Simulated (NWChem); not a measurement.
Molecule: CH3FO2W; SMILES [CH3][W](=[O])([F])=[O]

```xyz
8

W      0.0555     0.0402     0.0000
O      0.9862    -0.3274    -1.3720
O      0.9862    -0.3274     1.3720
F     -0.6728     1.7631     0.0000
C     -1.4459    -1.4240     0.0000
H     -2.0718    -1.3107    -0.9013
H     -2.0718    -1.3107     0.9013
H     -1.0128    -2.4362     0.0000
```
Atoms are numbered in this order, from 1.

Program: NWChem. The geometry was optimised at PBE0/def2-SVP. No frequency run checked for a minimum. def2 effective core potentials on W; no spin-orbit coupling.

**Question.** Order these by “dipole (D)”, lowest first: B3LYP/def2-SVP; RPBE/def2-SVP; PW91/def2-SVP.

**Answer.** RPBE/def2-SVP (2.78), PW91/def2-SVP (2.84), B3LYP/def2-SVP (2.99)
